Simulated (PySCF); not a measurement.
Gas-phase reaction: GeH3F + HF → GeH4 + 2 F

Computed with PySCF (xtb for GFN2) and rigid-rotor harmonic-oscillator thermochemistry at 1 bar. † marks an energy on the PBE0/def2-TZVP geometry and frequencies; other levels use their own. CCSD(T) freezes the core. Open shells (unrestricted): F (multiplicity 2, electronic degeneracy 6); the rest are closed-shell singlets. GFN2 has no spin-polarisation term. Spin-orbit splitting is ignored; it lowers the true energy and changes the entropy of F. B3LYP is the form with VWN-RPA correlation. Ge: all electrons, no relativistic terms. CCSD(T) isn't extrapolated to the basis-set limit; its ΔH°(298 K) is 664.9 kJ in def2-SVP and 719.1 kJ in def2-TZVPP. The harmonic model lacks anharmonicity and excited electronic states, which grow with temperature; levels with a mode under 35 cm⁻¹ are left out.

| level | ΔE electronic, kJ | ΔH°(298 K), kJ | ΔS°(298 K), J/K | ΔG°(1800 K), kJ |
|---|---|---|---|---|
| B3LYP/def2-TZVP† | 726 | 716 | 113 | 503 |
| CCSD(T)/def2-SVP† | 676 | 665 | 113 | 452 |
| GFN2-xTB | 680 | 676 | 109 | 475 |
| M06-2X/def2-TZVP† | 759 | 748 | 113 | 536 |
| PBE0/def2-SVP† | 702 | 692 | 113 | 479 |
| ωB97X-V/def2-TZVP† | 734 | 723 | 113 | 510 |
ΔH° is lowest at CCSD(T)/def2-SVP† and highest at M06-2X/def2-TZVP†. No reference value is set beside these.
